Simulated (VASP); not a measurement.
# BaAg2As2 with PW91: from relaxation to properties

Aim: relax BaAg2As2, then compute properties on the relaxed cell. The steps: first try, relaxing cell and atoms (PW91), second relaxation, single point with fields (PW91), band structure (PW91), total and projected DOS (PW91) and core levels (PW91). The start is a cell from a database of measured crystal structures.

Calculated with VASP 6.6.1; PW91; plane waves and PAW (Ba_sv, Ag, As).

This is a report of a sequence of runs, with most program output left out.

## 1. The structure

Symmetry: P1, No. 1, triclinic system. Conventional cell: a = 4.603 Å, b = 4.603 Å, c = 6.334 Å, α = 111.31°, β = 111.31°, γ = 90.00°. Nearest to Ba lie 10 As at 3.43 to 4.20 Å and 8 Ag at 3.55 to 3.58 Å. Ag has 4 As at 2.70 to 2.75 Å and 4 Ag at 3.24 to 3.26 Å and 4 Ba at 3.55 to 3.57 Å nearest. Ag has 4 As at 2.70 to 2.76 Å and 4 Ag at 3.24 to 3.26 Å and 4 Ba at 3.55 to 3.58 Å nearest. Nearest to As lie 1 As at 2.48 Å and 4 Ag at 2.71 to 2.76 Å and 4 Ba at 3.48 to 3.49 Å. Nearest to As lie 1 As at 2.48 Å and 4 Ag at 2.70 to 2.76 Å and 5 Ba at 3.43 to 4.19 Å. Farther neighbours are not listed.

Coordinates:

```
Ba Ag As
1.0
    -2.30125    2.30125    5.43360
     2.30125   -2.30125    5.43360
     2.30125    2.30125   -5.43360
Ba Ag As
1 2 2
Direct
  0.99926 0.00189 0.00129
  0.24889 0.74917 0.49743
  0.74957 0.24667 0.49650
  0.61226 0.61641 0.00140
  0.37752 0.37731 0.98443
```

## 2. First try

This run is made with a changed input; what comes of it follows.

Input file INCAR:

```
SYSTEM = BaAg2As2
PREC = Accurate
ENCUT = 400
EDIFF = 1E-06
NELM = 94
ISMEAR = 1
SIGMA = 0.2
LREAL = .FALSE.
ALGO = Normal
GGA = 91
NBANDS = 27
LORBIT = 11
LWAVE = .FALSE.
LCHARG = .FALSE.
KPAR = 2
IBRION = 2
NSW = 30
ISIF = 3
EDIFFG = -0.01
LDAU = .TRUE.
LDAUTYPE = 2
LDAUL = 2 2 2 2 2
LDAUU = 4
```

Input file POSCAR:

```
BaAg2As2
1.0
   -2.3012500000      2.3012500000      5.4336000000
    2.3012500000     -2.3012500000      5.4336000000
    2.3012500000      2.3012500000     -5.4336000000
Ba Ag As
1 2 2
Direct
   -0.0007370000      0.0018930000      0.0012930000
    0.2488930000      0.7491720000      0.4974270000
    0.7495720000      0.2466730000      0.4964950000
    0.6122580000      0.6164130000      0.0013970000
    0.3775250000      0.3773070000     -0.0155680000
```

Input file KPOINTS:

```
Automatic mesh
0
Gamma
6 6 8
0 0 0
```

Potentials, in the order of the species: Ba_sv, Ag and As (PBE family, release 64).

On the command line:

```console
$ mpirun -np 2 vasp_std
```

Wall time 2.8 s (2 MPI ranks of Intel Xeon Platinum 8488C (Sapphire Rapids), shared host).

The run ended with an error.

VASP's message: “Error reading item LDAUU from file INCAR. Error code was IERR= 5 ... .”. No number of this run is used.

The fault in the input: wrong count of Hubbard values (LDAU = true, LDAUTYPE = 2, LDAUL = "2 2 2 2 2" and LDAUU = "4"). LDAUL, LDAUU and LDAUJ need one entry a species.

## 3. Relaxing cell and atoms (PW91)

This step: PW91; plane waves and PAW (Ba_sv, Ag, As) (VASP 6.6.1).

The start need not lie at this functional's minimum. ISIF = 3 frees volume, shape and positions, and EDIFFG sets the threshold on forces and stress at which the search stops.

Input file INCAR:

```
SYSTEM = BaAg2As2
PREC = Accurate
ENCUT = 400
EDIFF = 1E-06
NELM = 100
ISMEAR = 1
SIGMA = 0.2
LREAL = .FALSE.
ALGO = Normal
GGA = 91
NBANDS = 27
LORBIT = 11
LWAVE = .FALSE.
LCHARG = .FALSE.
KPAR = 2
IBRION = 2
NSW = 60
ISIF = 3
EDIFFG = -0.01
```

POSCAR is that of step 2.

KPOINTS is that of step 2.

On the command line:

```console
$ mpirun -np 2 vasp_std
```

Elapsed: 32 min, on 2 MPI ranks; peak memory 1 GiB; 64 min of CPU time.

The k-mesh is coarse for a metal. Harder data sets than Ba_sv exist (the GW ones), and pressures, volumes and forces can shift noticeably with them. The PAW data sets were made with PBE, which is usual practice but a small mismatch for other functionals.

The steps of the relaxation:

| step | energy less that of the first step (eV) | largest force (eV/Å) | pressure (GPa) | volume (Å³) |
| --- | --- | --- | --- | --- |
| 1 | 0.0000 | 0.5251 | 3.12 | 115.10 |
| 2 | -0.0765 | 0.0960 | -1.01 | 122.73 |
| 3 | -0.0795 | 0.1423 | -0.39 | 121.39 |
| 4 | -0.0872 | 0.0650 | -0.11 | 120.76 |
| 5 | -0.0898 | 0.0907 | 0.18 | 120.15 |
| 6 | -0.0898 | 0.0965 | 0.21 | 120.10 |
| 7 | -0.0915 | 0.0819 | -0.05 | 120.56 |
| 8 | -0.0918 | 0.0737 | -0.21 | 120.88 |
| 9 | -0.0929 | 0.0376 | -0.02 | 120.48 |
| 10 | -0.0930 | 0.0255 | 0.05 | 120.32 |
| 11 | -0.0931 | 0.0108 | -0.01 | 120.46 |
| 12 | -0.0931 | 0.0096 | -0.02 | 120.48 |

| cell as run | before | after | change |
| --- | --- | --- | --- |
| a (Å) | 6.334 | 6.563 | +3.6 % |
| b (Å) | 6.334 | 6.565 | +3.7 % |
| c (Å) | 6.334 | 6.555 | +3.5 % |
| α (°) | 137.39 | 138.99 | +1.2 % |
| β (°) | 137.39 | 138.98 | +1.2 % |
| γ (°) | 61.84 | 59.36 | -4.0 % |
| volume (Å³/atom) | 23.02 | 24.10 | +4.7 % |

The atoms that moved most (Å, as changes of fractional coordinates times the final cell):

```csv
atom,dx,dy,dz,length
As5,0.017,0.016,-0.016,0.028
Ag3,0.020,-0.017,-0.001,0.026
As4,-0.006,0.005,0.023,0.024
Ba1,-0.015,-0.009,0.000,0.017
Ag2,-0.016,0.005,-0.005,0.017
```

Final coordinates:

```cif
data_structure
_symmetry_space_group_name_H-M 'P 1'
_symmetry_Int_Tables_number 1
_cell_length_a 6.5633
_cell_length_b 6.5652
_cell_length_c 6.5553
_cell_angle_alpha 138.985
_cell_angle_beta 138.982
_cell_angle_gamma 59.365
_cell_volume 120.48
loop_
_atom_site_label
_atom_site_type_symbol
_atom_site_fract_x
_atom_site_fract_y
_atom_site_fract_z
_atom_site_occupancy
Ba1 Ba 0.99737 0.99858 0.99612 1
Ag2 Ag 0.24952 0.74528 0.49508 1
Ag3 Ag 0.74577 0.25089 0.49713 1
As4 As 0.61527 0.61719 0.00115 1
As5 As 0.37958 0.37951 0.99156 1
```

Numbers from this step:

```yaml
electrons: 42
bands: 27
irreducible_k_points: 148
symmetry_operations: 1
free_energy_toten: -19.31 eV
energy_at_zero_smearing: -19.31 eV
fermi_energy: 5.296 eV
pressure: -0.02223 GPa
metallic: yes
scf_cycles_over_all_ionic_steps: 88
```

It ends with a largest force of 0.010 eV/Å and a pressure of -0.02 GPa. The volume lies +4.7 % from that of the database's start.

## 4. Second relaxation

The basis stayed that of the start cell while the cell moved. A rerun from the cell reached resets it; the error of the finite cutoff stays. The mesh changes with the cell too.

INCAR is that of step 3.

Input file POSCAR:

```
BaAg2As2
1.0
    3.2496114500     -3.2505462000      0.0000000000
    3.2496114500      3.2505462000      0.0000000000
   -3.2325895900      0.0000000000      5.7028638100
Ba Ag As
1 2 2
Direct
    0.0000000000      0.0000000000      0.0000000000
    0.7472757400      0.2527242600      0.5000000000
    0.2527242600      0.7472757400      0.5000000000
    0.6182500090      0.6182500090      0.2314755320
    0.3817499910      0.3817499910      0.7685244680
```

Input file KPOINTS:

```
Automatic mesh
0
Gamma
6 6 5
0 0 0
```

The cell reached was symmetrised within 0.01 Å before this step, which raises the operations from 1 to 4, which the run then keeps.

On the command line:

```console
$ mpirun -np 2 vasp_std
```

Wall time 10 min (2 MPI ranks); peak memory 0.58 GiB.

The run keeps the 4 symmetry operations of its start, so it cannot find a distortion of lower symmetry.

Relaxation path (22 of 24):

```
step  energy less that of the first step (eV)  largest force (eV/Å)  pressure (GPa)  volume (Å³)
   1                                   0.0000                0.0676           -0.03       120.48
   2                                  -0.0005                0.0413            0.00       120.39
   3                                  -0.0007                0.0203            0.04       120.30
   4                                  -0.0008                0.0182            0.06       120.26
   5                                  -0.0008                0.0165           -0.03       120.43
   6                                  -0.0008                0.0162           -0.04       120.45
   8                                  -0.0010                0.0180           -0.02       120.39
   9                                  -0.0011                0.0372            0.02       120.30
  10                                  -0.0011                0.0305            0.01       120.33
  11                                  -0.0012                0.0310            0.01       120.33
  12                                  -0.0014                0.0331            0.01       120.33
  13                                  -0.0018                0.0368            0.01       120.32
  14                                  -0.0023                0.0436            0.00       120.30
  15                                  -0.0024                0.0440            0.00       120.30
  16                                  -0.0027                0.0447            0.00       120.30
  17                                  -0.0031                0.0489            0.00       120.30
  19                                  -0.0040                0.0688           -0.01       120.29
  20                                  -0.0052                0.0711            0.02       120.25
  21                                  -0.0061                0.0539           -0.02       120.31
  22                                  -0.0073                0.0059           -0.08       120.50
  23                                  -0.0073                0.0049            0.08       120.19
  24                                  -0.0074                0.0039            0.01       120.30
```

```
     cell as run  before   after  change
           a (Å)   4.596   4.616  +0.4 %
           b (Å)   4.596   4.616  +0.4 %
           c (Å)   6.555   6.496  -0.9 %
           α (°)  110.40  110.45  +0.0 %
           β (°)  110.40  110.45  +0.0 %
           γ (°)   90.02   90.12  +0.1 %
volume (Å³/atom)   24.10   24.06  -0.2 %
```

The atoms that moved most (Å, as changes of fractional coordinates times the final cell):

```
atom      dx      dy      dz  length
 As5  -0.107   0.000  -0.007   0.107
 As4   0.107   0.000   0.007   0.107
 Ag3   0.000  -0.099   0.000   0.099
 Ag2   0.000   0.099   0.000   0.099
```

Final coordinates:

```xyz
5
Lattice="3.2606 -3.2674 0.0084 3.2606 3.2674 0.0084 -3.2273 0.0000 5.6373" Properties=species:S:1:pos:R:3 pbc="T T T"
Ba    0.0000    0.0000    0.0000
Ag    1.6470   -1.5164    2.8270
Ag    1.6470    1.5164    2.8270
As    3.3916    0.0000    1.3225
As   -0.0976    0.0000    4.3316
```

This step gave:

- irreducible k-points: 55
- symmetry operations: 4
- free energy (TOTEN): -19.33 eV
- energy at zero smearing: -19.33 eV
- Fermi energy: 5.303 eV
- pressure: 0.01450 GPa
- SCF cycles over all ionic steps: 133

It ends with a largest force of 0.004 eV/Å and a pressure of 0.01 GPa.

## 5. Single point with fields (PW91)

A single point on the relaxed cell gives a clean self-consistent state, with density, ELF and potential written out.

INCAR: that of step 4 with these lines changed.

```diff
@@ -13,7 +13,5 @@
 LWAVE = .FALSE.
-LCHARG = .FALSE.
-KPAR = 2
-IBRION = 2
-NSW = 60
-ISIF = 3
-EDIFFG = -0.01
+LCHARG = .TRUE.
+ISIF = 2
+LELF = .TRUE.
+LVHAR = .TRUE.
```

Input file POSCAR:

```
BaAg2As2
1.0
    3.2606493157     -3.2674389661      0.0083988657
    3.2606493157      3.2674389661      0.0083988657
   -3.2273052772      0.0000000000      5.6372907904
Ba Ag As
1 2 2
Direct
    0.0000000000      0.0000000000      0.0000000000
    0.7320500276      0.2679499724      0.5000000000
    0.2679499724      0.7320500276      0.5000000000
    0.6352417970      0.6352417970      0.2327062854
    0.3647582030      0.3647582030      0.7672937146
```

KPOINTS is that of step 4.

On the command line:

```console
$ mpirun -np 2 vasp_std
```

Elapsed: 79 s, on 2 MPI ranks; peak memory 0.42 GiB.

Numbers from this step:

| Property | Result |
| --- | --- |
| SCF cycles | 13 |
| bands | 28 |
| pressure | 0.03599 GPa |

Valence electrons inside each PAW sphere by angular momentum. Sphere charges, by row:

| atom | s (e) | p (e) | d (e) | tot (e) |
| --- | --- | --- | --- | --- |
| Ba1 | 2.006 | 5.595 | 0.323 | 7.924 |
| Ag2 | 0.392 | 0.282 | 9.174 | 9.848 |
| Ag3 | 0.392 | 0.282 | 9.174 | 9.848 |
| As4 | 1.249 | 1.434 | 0.032 | 2.714 |
| As5 | 1.249 | 1.434 | 0.032 | 2.714 |

ELF in the ab plane at fractional z = 0.500, with atoms of Ag within 0.2 Å of it. It is the smooth field of the valence electrons, not physical close to the nuclei.

Ten even steps from '_' (0.00) to '@' (0.25), each cell a mean:
```
++**%%@@@@@@**++**######**++
**@@%%====%%@@####%%%%%%##**
%%@@--____--@@%%##@@@@@@%%##
%%@@::____::%%%%%%@@@@@@%%##
##@@**::..++@@####%%%%%%##**
++##@@%%%%@@%%****######**++
++**##%%%%##****##@@@@@@%%**
****##%%%%##**##@@**==**@@%%
####%%@@@@%%##@@##..__..**@@
##%%@@@@@@%%##@@**______++@@
**##%%@@@@%%##%%%%--..--%%@@
****##%%%%##****@@@@%%@@@@##
++++**####**++++**##%%%%**++
```
Columns run along a (4.6 Å), rows up along b (4.6 Å). Atoms in or near the plane, at fractional coordinates: Ag at (0.73, 0.27), Ag at (0.27, 0.73).

Electrostatic potential energy in the ab plane at fractional z = 0.500, with atoms of Ag within 0.2 Å of it. With pseudopotentials it is smooth inside the atoms' cores, unlike the true potential.

Ten even steps from '_' (-66 eV) to '@' (2 eV), each cell a mean:
```
@@@@%%####%%@@@@@@@@@@@@@@@@
@@%%++----++##@@@@@@@@@@@@@@
@@**::____::++@@@@@@@@@@@@@@
@@**..____..++@@@@@@@@@@@@@@
@@##--....--##@@@@@@@@@@@@@@
@@@@##++++##@@@@@@@@@@@@@@@@
@@@@@@@@@@@@@@@@@@%%##%%@@@@
@@@@@@@@@@@@@@@@**==::--**@@
@@@@@@@@@@@@@@%%==..____--%%
@@@@@@@@@@@@@@##--______--##
@@@@@@@@@@@@@@%%++::..::++%%
@@@@@@@@@@@@@@@@%%**++**%%@@
@@@@@@@@@@@@@@@@@@@@@@@@@@@@
```
Columns run along a (4.6 Å; values clipped at the 3rd and 97th percentile), rows up along b (4.6 Å). Atoms in or near the plane, at fractional coordinates: Ag at (0.73, 0.27), Ag at (0.27, 0.73).

Valence density in the ab plane at fractional z = 0.500, with atoms of Ag within 0.2 Å of it. It is the smooth field of the valence electrons, not physical close to the nuclei.

Ten even steps from '0' (0.1 e/Å³) to '9' (6.8 e/Å³), each cell a mean:
```
00000000000000
00133200000000
01478410000000
01499510000000
00355310000000
00011000000000
00000000000000
00000000123210
00000000268620
00000000379730
00000000146420
00000000011100
00000000000000
```
Columns run along a (4.6 Å), rows up along b (4.6 Å). Atoms in or near the plane, at fractional coordinates: Ag at (0.73, 0.27), Ag at (0.27, 0.73).

In this run the pressure is 0.04 GPa, small enough to go on.

## 6. Band structure (PW91)

Levels along the symmetry lines show where the bands peak and cross; KPOINTS_OPT computes them in the converged potential.

Input file INCAR:

```
SYSTEM = BaAg2As2
PREC = Accurate
ENCUT = 400
EDIFF = 1E-06
NELM = 100
ISMEAR = 1
SIGMA = 0.2
LREAL = .FALSE.
ALGO = Normal
GGA = 91
NBANDS = 36
LORBIT = 11
LWAVE = .FALSE.
LCHARG = .FALSE.
KPAR = 2
```

POSCAR is that of step 5.

KPOINTS is that of step 5.

Input file KPOINTS_OPT:

```
Line mode
16
Line-mode
Reciprocal
  0.00000000   0.00000000   0.00000000 GAMMA
  0.45718940   0.45718940  -0.82756639 Y

  0.45718940   0.45718940  -0.82756639 Y
  0.49879076   0.49879076  -0.74564808 F

  0.49879076   0.49879076  -0.74564808 F
  0.50000000   0.50000000  -0.50000000 L

  0.50000000   0.50000000  -0.50000000 L
  0.58268216   0.41731784  -0.50000000 I

  0.41731784  -0.41731784   0.50000000 I1
  0.00000000   0.00000000   0.50000000 Z

  0.00000000   0.00000000   0.50000000 Z
  0.41558805   0.41558805   0.09051530 H

  0.41558805   0.41558805   0.09051530 H
  0.50120924   0.50120924  -0.25435192 F1

  0.58441195  -0.41558805  -0.09051530 H1
  0.54281060  -0.45718940  -0.17243361 Y1

  0.54281060  -0.45718940  -0.17243361 Y1
  0.50000000  -0.50000000   0.00000000 X

  0.50000000  -0.50000000   0.00000000 X
  0.00000000   0.00000000   0.00000000 GAMMA

  0.00000000   0.00000000   0.00000000 GAMMA
  0.50000000   0.00000000  -0.50000000 N

  0.50000000   0.00000000   0.00000000 M
  0.00000000   0.00000000   0.00000000 GAMMA
```

On the command line:

```console
$ mpirun -np 2 vasp_std
```

Run time: 4.1 min. Hardware: 2 MPI ranks; peak memory 0.71 GiB.

Spin-orbit coupling is off here; with elements this heavy it splits and shifts levels by tenths of an eV or more.

Numbers from this step:

```yaml
bands: 36
pressure: 0.01602 GPa
```

The electronic bands at the labelled points (eV, zero at the Fermi level; # counts the bands kept):

| point | #12 | #13 | #14 | #15 | #16 | #17 | #18 | #19 |
| --- | --- | --- | --- | --- | --- | --- | --- | --- |
| Γ | -1.98 | -1.87 | -0.71 | -0.70 | 0.28 | 1.14 | 2.18 | 2.83 |
| 0.53 of the way | -2.74 | -2.68 | -1.39 | -0.88 | 0.70 | 2.53 | 2.64 | 3.12 |
| Y | -2.86 | -2.84 | -2.32 | -2.01 | 0.05 | 3.04 | 3.12 | 4.20 |
| 0.53 of the way | -2.85 | -2.84 | -2.27 | -2.09 | -0.16 | 3.44 | 3.45 | 4.02 |
| F | -2.85 | -2.82 | -2.21 | -2.14 | -0.27 | 3.46 | 3.81 | 3.83 |
| 0.47 of the way | -2.88 | -2.79 | -2.23 | -2.13 | -0.10 | 2.93 | 3.18 | 4.39 |
| L | -2.89 | -2.77 | -2.26 | -2.08 | 0.15 | 2.51 | 2.82 | 4.39 |
| 0.53 of the way | -2.88 | -2.75 | -2.31 | -2.03 | 0.16 | 2.54 | 2.82 | 4.32 |
| I | -2.88 | -2.69 | -2.39 | -1.91 | 0.19 | 2.56 | 2.81 | 4.19 |
| jump to I1 | -2.88 | -2.69 | -2.39 | -1.91 | 0.19 | 2.56 | 2.81 | 4.19 |
| 0.53 of the way | -2.64 | -1.80 | -1.64 | -0.45 | 0.72 | 1.75 | 1.87 | 2.79 |
| Z | -2.10 | -1.66 | -1.05 | -0.08 | 0.52 | 0.88 | 1.39 | 3.23 |
| 0.53 of the way | -2.67 | -2.13 | -1.61 | -0.59 | 0.71 | 1.79 | 2.16 | 2.90 |
| H | -2.85 | -2.76 | -2.41 | -1.83 | 0.25 | 2.59 | 2.84 | 4.14 |
| 0.47 of the way | -2.85 | -2.75 | -2.30 | -1.99 | -0.07 | 2.95 | 3.06 | 4.12 |
| F1 | -2.85 | -2.82 | -2.21 | -2.14 | -0.27 | 3.46 | 3.81 | 3.83 |
| jump to H1 | -2.85 | -2.76 | -2.41 | -1.83 | 0.25 | 2.59 | 2.84 | 4.14 |
| 0.47 of the way | -2.86 | -2.82 | -2.37 | -1.91 | 0.23 | 2.69 | 2.91 | 4.20 |
| Y1 | -2.86 | -2.84 | -2.32 | -2.01 | 0.05 | 3.04 | 3.12 | 4.20 |
| 0.47 of the way | -2.86 | -2.81 | -2.32 | -2.00 | 0.15 | 2.69 | 2.93 | 4.32 |
| X | -2.87 | -2.80 | -2.31 | -2.00 | 0.21 | 2.52 | 2.86 | 4.31 |
| 0.47 of the way | -2.61 | -1.88 | -1.83 | -1.75 | 1.72 | 1.76 | 2.67 | 3.09 |
| Γ | -1.98 | -1.87 | -0.71 | -0.70 | 0.28 | 1.14 | 2.18 | 2.83 |
| 0.53 of the way | -3.18 | -1.66 | -1.48 | -0.75 | 1.24 | 1.83 | 2.06 | 3.28 |
| N | -3.72 | -1.91 | -0.92 | 0.04 | 0.11 | 1.57 | 2.59 | 2.61 |
| jump to M | -3.48 | -1.82 | -1.21 | -0.34 | -0.09 | 1.64 | 2.58 | 2.79 |

Of the projections kept (Ba, Ag, As), the largest for each band there; the rest of the weight can lie on other orbitals:

```
point      #12      #13      #14      #15      #16      #17      #18      #19
    Γ  As 0.51  As 0.50  As 0.62  As 0.63  Ba 0.77  As 0.58  Ag 0.94  As 0.60
    Y  Ag 0.80  Ag 0.78  As 0.47  As 0.48  As 0.59  Ba 0.37  Ag 0.62  Ba 0.74
    F  Ag 0.80  Ag 0.81  As 0.51  As 0.50  As 0.55  Ag 0.45  Ag 0.58  Ba 0.53
    L  Ag 0.79  Ag 0.84  As 0.53  As 0.51  As 0.66  Ba 0.42  Ag 0.63  Ba 0.80
    I  Ag 0.79  Ag 0.79  As 0.50  As 0.48  As 0.62  Ba 0.45  Ag 0.62  Ba 0.78
   I1  Ag 0.79  Ag 0.79  As 0.50  As 0.48  As 0.62  Ba 0.45  Ag 0.62  Ba 0.78
```

There is no gap at this level.

(Continued in part 2 of 2.)

[Lines on the potential files, build, host, timing and source positions are cut from VASP's logs without a mark.]

[Logs are printed without paths, hosts, clocks, repeated set-up lines and the standing remarks that a program may print on its own settings, such as how far it seeks lower states.]

[Hosts, paths, dates, database ids (printed as entryN), source tags and the programs' standing remarks are cut or masked in the printed files.]

[A measured line is paired with the nearest computed mode of its activity, which favours agreement.]

[In band tables of VASP the shares of atoms and orbitals are scaled to a sum of 1 inside the atoms' spheres.]
